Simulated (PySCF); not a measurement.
Gas-phase reaction: BH2F + HF → BF2 + 3 H

Computed with PySCF and rigid-rotor harmonic-oscillator thermochemistry at 1 bar. † marks an energy on the PBE0/def2-TZVP geometry and frequencies. CCSD(T) freezes the core. Open shells (unrestricted): BF2 (multiplicity 2), H (multiplicity 2); the rest are closed-shell singlets. BH2F: computed as isolated molecules; such fragments, hydroxides, amides, oligomers or adducts are transient or little studied in the gas. CCSD(T) isn't extrapolated to the basis-set limit.

CCSD(T)/def2-TZVPP† gives ΔH°(298 K) = 729 kJ.

What do r2SCAN/def2-TZVP†, ωB97X-V/def2-TZVP†, PBE/def2-TZVP† give?

r2SCAN/def2-TZVP†: 687 kJ; ωB97X-V/def2-TZVP†: 721 kJ; PBE/def2-TZVP†: 683 kJ. For scale, ΔH°(298 K) is 729 kJ at this level, 725 kJ at ωB97M-V/def2-TZVP†, and runs from 506 to 926 kJ over the 20 levels computed.
